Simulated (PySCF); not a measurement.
Gas-phase reaction: 4 Se(CH3)2 + 3 C2H2 (acetylene) ⇌ 2 CSe2 + 3 C4H10 (n-butane)

Method: PySCF energies plus ideal-gas RRHO corrections (1 bar). S°(298 K) at PBE0/def2-TZVP differs from the NASA 1993 table for C4H10 (n-butane) (-9 J/mol/K); whether the harmonic model or the table's entry is off was not settled. † marks an energy on the PBE0/def2-TZVP geometry and frequencies; other levels use their own. MP2 freezes the core. All species are closed-shell singlets. Se: all electrons, no relativistic terms. MP2 isn't extrapolated to the basis-set limit; its ΔH°(298 K) is -780.8 kJ in def2-SVP and -650.2 kJ in def2-TZVPP. The harmonic model lacks anharmonicity and excited electronic states, which grow with temperature; levels with a mode under 35 cm⁻¹ are left out. Internal rotation in Se(CH3)2, C4H10 (n-butane) is treated as a harmonic vibration of one conformer, which makes the entropy rough.

ΔH° and ΔS° at 298 K: HF/def2-TZVP† -465 kJ, -375 J/K; MP2/def2-SVP† -781 kJ, -375 J/K; PBE/def2-TZVP† -673 kJ, -375 J/K; PBE0/def2-TZVP -663 kJ, -375 J/K; r2SCAN/def2-TZVP† -683 kJ, -375 J/K; ωB97X-V/def2-TZVP† -589 kJ, -375 J/K.

**Question.** With the heat capacities included, give log10 K (1 bar) at 600, 1200, 1400, 1600, 2000 K from HF/def2-TZVP†, MP2/def2-SVP†, PBE/def2-TZVP†, PBE0/def2-TZVP, r2SCAN/def2-TZVP†, ωB97X-V/def2-TZVP†.

**Answer.** 
```
T (K)  HF/def2-TZVP†  MP2/def2-SVP†  PBE/def2-TZVP†  PBE0/def2-TZVP  r2SCAN/def2-TZVP†  ωB97X-V/def2-TZVP†
-----  -------------  -------------  --------------  --------------  -----------------  ------------------
600             20.3           47.8            38.4            37.6               39.3                31.1
1200            -0.7           13.1             8.4             8.0                8.8                 4.7
1400            -3.6            8.2             4.1             3.8                4.5                 1.0
1600            -5.8            4.5             0.9             0.6                1.3                -1.8
2000            -8.9           -0.7            -3.5            -3.7               -3.2                -5.7
```
